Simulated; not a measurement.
# How settings change the result for random alloy of the zinc-blende GaP-GaAs line, x = 0.875 (64 atoms), part 3 of 3

One fixed geometry of random alloy of the zinc-blende GaP-GaAs line, x = 0.875 (64 atoms) is solved on a ladder of settings. A setting counts as converged where the r.m.s. difference of forces stays under 1 % of the r.m.s. force.

Kohn-Sham DFT, PBE, PAW (set soft_2), plane waves.

The cell: 32 Ga, 28 As and 4 P. The host structure and its lattice constant were typed by rule, without a check against the phase diagram. Only the Γ point is sampled in the main run, in a cell whose shortest periodic width is 11 Å.

So far. Step 8 (Spin polarised): Forces differ from the reference by 0.002 meV/Å r.m.s., 7.0e-4 % of their size. The run ended on the unpolarised solution; from a start without moments that doesn't show that none is preferred. Step 9 (A changed input): The fault in the input: levels asked of a truncated density matrix (support_functions.accuracy = "low" and support_functions.density_matrix.truncated = {}). The fix is to ask for no levels or populations, or keep the full density matrix.

## (11) What the reference run shows

The comparisons rest on this run, so its electronic structure is set out here.

Length of the force by element:

| element | coordination | atoms | mean length of the force (eV/Å) | spread | least | most |
| --- | --- | --- | --- | --- | --- | --- |
| As | all | 28 | 0.365 | 0.174 | 0.0915 | 0.897 |
| Ga | all | 32 | 0.429 | 0.204 | 0.118 | 0.796 |
| P | all | 4 | 0.450 | 0.115 | 0.362 | 0.647 |

Löwdin charges by element (they lack the spilled electrons, 0.020 e an atom on average):

| element | coordination | atoms | mean charge (e) | spread | least | most |
| --- | --- | --- | --- | --- | --- | --- |
| As | all | 28 | -0.0425 | 0.0034 | -0.0505 | -0.0345 |
| Ga | all | 32 | 0.0846 | 0.0031 | 0.0788 | 0.0907 |
| P | all | 4 | -0.0599 | 0.0045 | -0.0678 | -0.0569 |

States in the cell by windows of 1 eV, zero at the Fermi level; the larger projections on atomic orbitals stand beside the total:

| from (eV) | to (eV) | total | As p | Ga p | Ga s | As s | Ga d |
| --- | --- | --- | --- | --- | --- | --- | --- |
| -18 | -16 | 0.0 | 0.0 | 0.0 | 0.0 | 0.0 | 0.0 |
| -16 | -15 | 2.6 | 0.0 | 0.0 | 0.0 | 0.1 | 2.5 |
| -15 | -14 | 317.5 | 0.8 | 0.3 | 0.1 | 1.4 | 314.6 |
| -14 | -13 | 0.0 | 0.0 | 0.0 | 0.0 | 0.0 | 0.0 |
| -13 | -12 | 2.0 | 0.0 | 0.0 | 0.8 | 1.1 | 0.0 |
| -12 | -11 | 17.1 | 0.6 | 3.4 | 3.3 | 9.2 | 0.4 |
| -11 | -10 | 36.9 | 0.7 | 7.9 | 3.9 | 21.7 | 1.1 |
| -10 | -9 | 8.0 | 0.0 | 2.1 | 0.2 | 2.6 | 0.2 |
| -9 | -7 | 0.0 | 0.0 | 0.0 | 0.0 | 0.0 | 0.0 |
| -7 | -6 | 26.0 | 9.9 | 1.5 | 12.9 | 0.2 | 0.0 |
| -6 | -5 | 24.0 | 8.6 | 2.1 | 9.2 | 2.3 | 0.1 |
| -5 | -4 | 11.2 | 4.1 | 0.3 | 3.9 | 1.9 | 0.1 |
| -4 | -3 | 48.7 | 24.9 | 17.9 | 1.4 | 0.4 | 0.2 |
| -3 | -2 | 12.0 | 6.7 | 4.1 | 0.0 | 0.0 | 0.0 |
| -2 | -1 | 63.5 | 39.3 | 17.5 | 0.0 | 0.0 | 0.4 |
| -1 | 0 | 5.6 | 4.2 | 0.7 | 0.0 | 0.0 | 0.1 |
| 0 | 1 | 10.8 | 1.4 | 2.1 | 4.1 | 2.3 | 0.0 |
| 1 | 2 | 21.9 | 4.4 | 8.1 | 4.6 | 1.5 | 0.0 |
| 2 | 3 | 26.7 | 6.1 | 9.3 | 6.1 | 2.3 | 0.0 |
| 3 | 4 | 17.5 | 3.1 | 8.5 | 1.4 | 1.8 | 0.0 |
| 4 | 5 | 40.0 | 12.1 | 15.1 | 4.4 | 0.0 | 0.1 |

The curve was stored every 0.100 eV, coarse against its broadening of 0.08 eV, so these counts are rough.

With fixed occupations the program's Fermi level is the highest filled level.

The stored curve holds about 576 of the 856 electrons; the rest, give or take the few that broadening carries across the Fermi level, lie in deeper levels below its range.

The levels nearest the highest filled one (over half full), pooled over k-points and spins:

| level less the highest filled one (eV) | occupation |
| --- | --- |
| -1.07 | 2 |
| -1.05 | 2 |
| -1.03 | 2 |
| -0.0427 | 2 |
| -0.0383 | 2 |
| 0 | 2 |
| 0.263 | 0 |
| 0.873 | 0 |
| 0.889 | 0 |
| 0.896 | 0 |
| 0.919 | 0 |
| 1.49 | 0 |

Electrostatic potential energy in the ac plane at fractional y = 0.122, with atoms of As and P within 0.2 Å of it. With pseudopotentials it is smooth inside the atoms' cores, unlike the true potential.

Ten even steps from '0' (-28 eV) to '9' (11 eV), each cell a mean:
```
99999999998778899999999999877899
99999999985565689999999998556569
99999999975998589999999996599858
99999999975897589999999997589758
99999999986555799999999998655579
99999999999989999999999999988999
99877899999999999998789999999999
98556568999999999851126899999999
96699858999999999720003899999999
97589658999999999830004899999999
98655689999999999975468999999999
99998999999999999999999999999999
99999999999888999999999999877899
99999999985213799999999998556568
99999999971000489999999996599858
99999999972000589999999997589758
99999999987446899999999998655579
99999999999999999999999999998999
99888899999999999998889999999999
98555579999999999851127999999999
96599758999999999710004899999999
96599758999999999830005899999999
98655579999999999975468999999999
99988899999999999999999999999999
```
Columns run along a (11.4 Å; values clipped at the 3rd and 97th percentile), rows up along c (11.4 Å). Atoms in or near the plane, at fractional coordinates: As at (0.12, 0.12), P at (0.37, 0.37), As at (0.12, 0.63), As at (0.38, 0.87), P at (0.63, 0.13), As at (0.88, 0.37), P at (0.63, 0.63), As at (0.87, 0.87).

Valence density in the ac plane at fractional y = 0.122, with atoms of As and P within 0.2 Å of it. It is the smooth field of the valence electrons, not physical close to the nuclei.

Ten steps, logarithmic in the rise over the least value, from '0' (0 e/Å³) to '9' (23 e/Å³), each cell a mean:
```
00000000011121110000000001112111
00000000113554210000000011355421
00000000125897310000000012599731
00000000124897310000000012489631
00000000112343210000000011234321
00000000011111100000000001111110
01122111000000000111211100000000
11356421000000000122222100000000
12599731000000001222022100000000
12588631000000001222222100000000
11233211000000000122221100000000
01111110000000000011111000000000
00000000011111110000000001112111
00000000112222210000000011355421
00000000122112210000000012599731
00000000122212210000000012489731
00000000112222110000000011234321
00000000011111100000000001111110
01111111000000000111211100000000
11355421000000001122222100000000
12599731000000001221122100000000
12589631000000001222222100000000
11234321000000000122221100000000
01111110000000000011111000000000
```
Columns run along a (11.4 Å), rows up along c (11.4 Å). Atoms in or near the plane, at fractional coordinates: As at (0.12, 0.12), P at (0.37, 0.37), As at (0.12, 0.63), As at (0.38, 0.87), P at (0.63, 0.13), As at (0.88, 0.37), P at (0.63, 0.63), As at (0.87, 0.87).

Mean Löwdin charges: As -0.04, Ga +0.08, P -0.06 e. Charges this small depend on the projection, at times even in sign. Just under the Fermi level the largest share is As p (76 % of the projected weight), just over it Ga s (42 % of the projected weight).

## (12) Distances and neighbours

Bonds and neighbours are counted at the geometry of the runs.

Density 4.94 g/cm³, 23.39 Å³ an atom.

g(r), total and by pair (bins of 0.2 Å):

| r (Å) | total | Ga-Ga | Ga-As | Ga-P | As-As | As-P | P-P |
| --- | --- | --- | --- | --- | --- | --- | --- |
| 2.30 | 0.05 | 0.00 | 0.12 | 0.00 | 0.00 | 0.00 | 0.00 |
| 2.50 | 6.01 | 0.00 | 12.04 | 12.15 | 0.00 | 0.00 | 0.00 |
| 2.70 | 0.00 | 0.00 | 0.00 | 0.00 | 0.00 | 0.00 | 0.00 |
| 2.90 | 0.00 | 0.00 | 0.00 | 0.00 | 0.00 | 0.00 | 0.00 |
| 3.10 | 0.00 | 0.00 | 0.00 | 0.00 | 0.00 | 0.00 | 0.00 |
| 3.30 | 0.00 | 0.00 | 0.00 | 0.00 | 0.00 | 0.00 | 0.00 |
| 3.50 | 0.00 | 0.00 | 0.00 | 0.00 | 0.00 | 0.00 | 0.00 |
| 3.70 | 0.00 | 0.00 | 0.00 | 0.00 | 0.00 | 0.00 | 0.00 |
| 3.90 | 0.20 | 0.22 | 0.00 | 0.00 | 0.38 | 1.34 | 0.00 |
| 4.10 | 6.62 | 13.44 | 0.00 | 0.00 | 13.29 | 12.29 | 13.47 |
| 4.30 | 0.00 | 0.00 | 0.00 | 0.00 | 0.00 | 0.00 | 0.00 |
| 4.50 | 0.00 | 0.00 | 0.00 | 0.00 | 0.00 | 0.00 | 0.00 |
| 4.70 | 4.89 | 0.00 | 9.81 | 9.49 | 0.00 | 0.00 | 0.00 |
| 4.90 | 0.07 | 0.00 | 0.11 | 0.40 | 0.00 | 0.00 | 0.00 |
| 5.10 | 0.00 | 0.00 | 0.00 | 0.00 | 0.00 | 0.00 | 0.00 |
| 5.30 | 0.00 | 0.00 | 0.00 | 0.00 | 0.00 | 0.00 | 0.00 |
| 5.50 | 0.00 | 0.00 | 0.00 | 0.00 | 0.00 | 0.00 | 0.00 |
| 5.70 | 1.70 | 3.42 | 0.00 | 0.00 | 3.44 | 3.10 | 4.54 |
| 5.90 | 0.01 | 0.00 | 0.00 | 0.00 | 0.00 | 0.16 | 0.00 |
| 6.10 | 0.27 | 0.00 | 0.47 | 1.10 | 0.00 | 0.00 | 0.00 |
| 6.30 | 2.60 | 0.00 | 5.30 | 4.66 | 0.00 | 0.00 | 0.00 |
| 6.50 | 0.00 | 0.00 | 0.00 | 0.00 | 0.00 | 0.00 | 0.00 |
| 6.70 | 0.00 | 0.00 | 0.00 | 0.00 | 0.00 | 0.00 | 0.00 |
| 6.90 | 1.90 | 3.92 | 0.00 | 0.00 | 3.69 | 3.73 | 1.53 |
| 7.10 | 2.65 | 5.20 | 0.00 | 0.00 | 5.35 | 5.80 | 4.50 |
| 7.30 | 0.34 | 0.00 | 0.57 | 1.37 | 0.00 | 0.00 | 0.00 |
| 7.50 | 2.36 | 0.00 | 4.82 | 4.03 | 0.00 | 0.00 | 0.00 |
| 7.70 | 0.00 | 0.00 | 0.00 | 0.00 | 0.00 | 0.00 | 0.00 |

Bonds by pair of elements; cutoffs follow the first minimum of g(r), held within bounds set by covalent radii, and pairs that aren't listed don't count as bonded:

| pair A-B | cutoff (Å) | bonds | mean length (Å) | spread (Å) | shortest (Å) | B about A | A about B |
| --- | --- | --- | --- | --- | --- | --- | --- |
| Ga-As | 2.93 | 112 | 2.48 | 0.026 | 2.38 | 3.5 | 4 |
| Ga-P | 2.93 | 16 | 2.48 | 0.031 | 2.41 | 0.5 | 4 |

How many atoms have how many bonded neighbours:

| element | mean | 4 |
| --- | --- | --- |
| As | 4 | 28 |
| Ga | 4 | 32 |
| P | 4 | 4 |

Rings of the network by King's shortest-path rule, up to 12 atoms, one path for each pair of neighbours; H, halogens, alkali and alkaline-earth atoms are left out, and the last column divides by all other atoms, bonded or not:

| ring size (atoms) | rings | per network atom |
| --- | --- | --- |
| 6 | 126 | 1.97 |

For some of the pairs, g(r) has its first main peak near 4.05 Å (Ga-Ga), 2.48 Å (Ga-As), 2.48 Å (Ga-P), 4.04 Å (As-As) and 4.05 Å (As-P). Counting bonds as in the table, all As atoms have 4, all Ga atoms have 4 and all P atoms have 4 bonded neighbours. All rings counted have 6 atoms.

The surroundings of P4, one of the 4 P atoms, nearest first, numbered as they follow in the input and with coordinates relative to it.

| atom | x | y | z | distance (Å) | bonds | Löwdin charge (e) | Fx | Fy | Fz (eV/Å) |
| --- | --- | --- | --- | --- | --- | --- | --- | --- | --- |
| P4 | 0.00 | 0.00 | 0.00 | 0.00 | 4 | -0.06 | 0.08 | -0.12 | 0.39 |
| Ga21 | 1.42 | 1.43 | -1.38 | 2.44 | 4 | 0.08 | -0.13 | -0.44 | 0.15 |
| Ga3 | -1.39 | -1.47 | -1.38 | 2.45 | 4 | 0.09 | -0.05 | 0.59 | 0.06 |
| Ga25 | -1.42 | 1.42 | 1.48 | 2.49 | 4 | 0.09 | 0.08 | -0.45 | -0.50 |
| Ga15 | 1.42 | -1.43 | 1.47 | 2.49 | 4 | 0.09 | -0.03 | -0.16 | -0.66 |
| As18 | 0.00 | 2.81 | -2.83 | 3.98 | 4 | -0.04 | 0.04 | 0.42 | 0.12 |
| As8 | 2.89 | -0.01 | -2.81 | 4.03 | 4 | -0.04 | -0.31 | -0.07 | -0.11 |
| As54 | -2.88 | 2.82 | 0.02 | 4.03 | 4 | -0.04 | 0.22 | 0.12 | 0.25 |
| As40 | -2.89 | -0.01 | -2.81 | 4.03 | 4 | -0.05 | 0.36 | -0.33 | -0.04 |
| As22 | 2.86 | 2.84 | 0.04 | 4.03 | 4 | -0.04 | 0.09 | -0.39 | 0.27 |
| As38 | -2.85 | -2.87 | 0.02 | 4.05 | 4 | -0.04 | 0.06 | -0.25 | 0.09 |
| P6 | 2.84 | -2.89 | 0.02 | 4.06 | 4 | -0.07 | 0.25 | 0.16 | 0.21 |
| As2 | -0.02 | -2.87 | -2.86 | 4.06 | 4 | -0.04 | 0.43 | -0.17 | 0.39 |
| As26 | -0.04 | 2.82 | 2.92 | 4.06 | 4 | -0.04 | 0.55 | 0.19 | -0.23 |
| As48 | -2.86 | -0.01 | 2.92 | 4.08 | 4 | -0.04 | -0.05 | -0.04 | -0.17 |
| As16 | 2.85 | -0.03 | 2.94 | 4.10 | 4 | -0.04 | 0.30 | -0.04 | -0.55 |
| As10 | -0.01 | -2.89 | 2.91 | 4.11 | 4 | -0.04 | 0.20 | 0.11 | -0.15 |

The column of bonds counts only the pairs Ga-As within 2.93 Å, Ga-P within 2.93 Å; other neighbours, such as metal atoms beside each other in a compound, aren't counted, and periodic images can show an atom twice.

## (13) Summary of results

```yaml
free_energy_per_atom: -4063.5543 eV/atom
density: 4.939 g/cm³
pressure: 0.02625 GPa
r_m_s_force_component: 0.2567 eV/Å
spacing_of_highest_filled_and_lowest_empty_level: 0.2629 eV
wall_time_of_the_7_dft_runs: 9.3 min
```

What this shows: Tightening the reference moves its forces by 0.028 % with a cutoff of 600 eV, 2.8 % with the k-mesh 2×2×2 and 6.0e-4 % with the preset high at the same cutoff, so it isn't converged in k-sampling. Of the other numerical variants, cutoff 300 eV (1.6 %) lies over 1 %. Accuracy high had no effect here: forces stay within 0.002 meV/Å and the energy within 0.002 meV/atom. The change to dispersion D3(BJ) moves the forces by 0.64 meV/Å r.m.s. (0.25 %). Left aside here: spin polarised (0.002 meV/Å).

Occupations were fixed, yet the highest filled and lowest empty levels lie only 0.26 eV apart (at Γ alone), so the cell may have no gap and the filling was imposed. Counting bonds as in the table, all As atoms have 4, all Ga atoms have 4 and all P atoms have 4 bonded neighbours.

**Limits.** In the spin-polarised runs the search for a state of lower energy was switched off. The geometry was built by rule, was displaced at random and isn't relaxed at this level: its force components are 0.26 eV/Å r.m.s.

Measured cost of this study's runs, whether or not they are used above (Ga8As7P, 64 atoms), all on 4 threads of Arm Neoverse V2, shared host:

| run | level | k-mesh | cutoff | runs | wall time |
| --- | --- | --- | --- | --- | --- |
| SCF and DOS | PBE | 1×1×1 | 420 eV | 2 | 34 to 36 s each |
| SCF and DOS | PBE | 2×2×2 | 420 eV | 1 | 5.7 min |
| SCF and DOS (altered settings) | PBE | 1×1×1 | 300 eV | 1 | 22 s |
| SCF and DOS | PBE+D3(BJ) | 1×1×1 | 420 eV | 1 | 32 s |
| SCF and DOS | PBE | 1×1×1 | 600 eV | 1 | 54 s |
| SCF and DOS | PBE, spin-polarised | 1×1×1 | 420 eV | 1 | 38 s |

[Logs are printed without paths, hosts, clocks, repeated set-up lines and the standing remarks that a program may print on its own settings, such as how far it seeks lower states.]

[Hosts, paths, dates, database ids (printed as entryN), source tags and the programs' standing remarks are cut or masked in the printed files.]
